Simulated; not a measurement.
C4H14AlN, triplet, at a GFN2-xTB geometry (such geometries of metal compounds can be far from the true shape) (a higher spin typed on purpose: for a closed-shell molecule this is an excited state); CCSD(T)/STO-3G.

Here is a job for the program.
Input for the program:
```yaml
crystal:
  periodic: [false, false, false]
  atoms:
    - {symbol: Al, position_ang: [1.26522483, -0.09768023, 1.35069104]}
    - {symbol: H, position_ang: [0.96269110, -1.68363731, 1.24854830]}
    - {symbol: H, position_ang: [2.76599797, -0.44413377, 0.62153364]}
    - {symbol: H, position_ang: [2.33581031, 1.11430550, 0.53148215]}
    - {symbol: C, position_ang: [-1.98319908, -0.40032117, 0.86784726]}
    - {symbol: C, position_ang: [-1.16589855, -0.69906139, -0.37784145]}
    - {symbol: N, position_ang: [0.03266084, 0.13266517, -0.48253855]}
    - {symbol: C, position_ang: [0.85102880, -0.35309999, -1.58008628]}
    - {symbol: C, position_ang: [-0.31110275, 1.52771331, -0.69875170]}
    - {symbol: H, position_ang: [-1.30145698, -0.36783149, 1.72463916]}
    - {symbol: H, position_ang: [-2.50903594, 0.54848592, 0.79559903]}
    - {symbol: H, position_ang: [-2.71631998, -1.18700835, 1.02406371]}
    - {symbol: H, position_ang: [-0.82274197, -1.73413215, -0.32102100]}
    - {symbol: H, position_ang: [-1.78476675, -0.58776105, -1.28214376]}
    - {symbol: H, position_ang: [1.19461224, -1.35863238, -1.34003334]}
    - {symbol: H, position_ang: [1.72395345, 0.28686064, -1.68980496]}
    - {symbol: H, position_ang: [0.29735809, -0.37478621, -2.52589938]}
    - {symbol: H, position_ang: [-0.92675759, 1.66126393, -1.59591760]}
    - {symbol: H, position_ang: [-0.84740729, 1.91202951, 0.16711028]}
    - {symbol: H, position_ang: [0.60654401, 2.10477956, -0.80637713]}
basis:
  gaussian:
    orbitals: STO-3G
magnetization: {spin_polarized: true, initial_magnetization: 2}
correlation: {method: ccsd_t}
```

### Question
What does the program print? Leave out banner, timings and long lists.

### Answer

```
Functional definition: HF
659 factors; integrals over basis functions are off by at most 4.0e-5 eV
mean field evaluation 1: about -12250.0823 eV, gradient 1.6e1 eV
mean field evaluation 2: about -12250.5460 eV, gradient 1.6e1 eV
mean field evaluation 4: about -12253.1589 eV, gradient 1.6e0 eV
mean field evaluation 8: about -12253.2067 eV, gradient 5.7e-4 eV
mean field evaluation 16: about -12252.7187 eV, gradient 1.6e0 eV
mean field -12253.20473531 eV, -450.2969685022 hartree, gradient 1.9e-6 eV, S^2 2.039551; 0 other end points of the search recorded, 0 dependent functions left out
10 core orbitals not correlated
reference -12253.20473531 eV, -450.2969685022 hartree; 20, 18 occupied and 18, 20 virtual orbitals, 659 factors
second order -7.78858326 eV of doubles, -0.00000000 eV of singles
cycle   1  -9.50311095 eV  change    -1.7e0 eV  update   1.0e-1
cycle   2  -10.36010295 eV  change   -8.6e-1 eV  update   4.1e-2
cycle   3  -10.44530345 eV  change   -8.5e-2 eV  update   1.2e-2
cycle   4  -10.44964355 eV  change   -4.3e-3 eV  update   5.0e-3
cycle   5  -10.45067621 eV  change   -1.0e-3 eV  update   1.8e-3
cycle   6  -10.45024283 eV  change    4.3e-4 eV  update   5.5e-4
cycle   7  -10.45011901 eV  change    1.2e-4 eV  update   2.0e-4
cycle   8  -10.45020419 eV  change   -8.5e-5 eV  update   8.5e-5
cycle   9  -10.45019805 eV  change    6.1e-6 eV  update   3.6e-5
perturbative correction -0.09233117 eV, -0.0033931078 hartree
Total energy: -12263.74726452 eV, -450.6843993048 hartree
```
